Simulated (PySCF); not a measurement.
Gas-phase reaction: Ge2H6 + 4 HBr = 2 GeBr2 + 5 H2

Method: PySCF energies plus ideal-gas RRHO corrections (1 bar). † marks an energy on the PBE0/def2-TZVP geometry and frequencies; other levels use their own. All species are closed-shell singlets. Br, Ge: all electrons, no relativistic terms. The harmonic model lacks anharmonicity and excited electronic states, which grow with temperature; levels with a mode under 35 cm⁻¹ are left out. Internal rotation in Ge2H6 is treated as a harmonic vibration of one conformer, which makes the entropy rough. Soft modes under 120 cm⁻¹ make the harmonic entropy rough for GeBr2.

ΔH° and ΔS° at 298 K: BLYP/def2-TZVP† -226 kJ, 195 J/K; M06-2X/def2-TZVP† -200 kJ, 195 J/K; PBE/def2-SVP -126 kJ, 198 J/K; r2SCAN/def2-TZVP† -145 kJ, 195 J/K.

**Question.** With the heat capacities included, give log10 K (1 bar) at 500, 800, 1000, 1200, 1400 K from BLYP/def2-TZVP†, M06-2X/def2-TZVP†, PBE/def2-SVP, r2SCAN/def2-TZVP†.

**Answer.** 
| T (K) | BLYP/def2-TZVP† | M06-2X/def2-TZVP† | PBE/def2-SVP | r2SCAN/def2-TZVP† |
|---|---|---|---|---|
| 500 | 34.1 | 31.3 | 23.8 | 25.6 |
| 800 | 25.7 | 24.0 | 19.2 | 20.4 |
| 1000 | 22.9 | 21.5 | 17.7 | 18.7 |
| 1200 | 21.0 | 19.9 | 16.7 | 17.5 |
| 1400 | 19.6 | 18.6 | 16.0 | 16.6 |
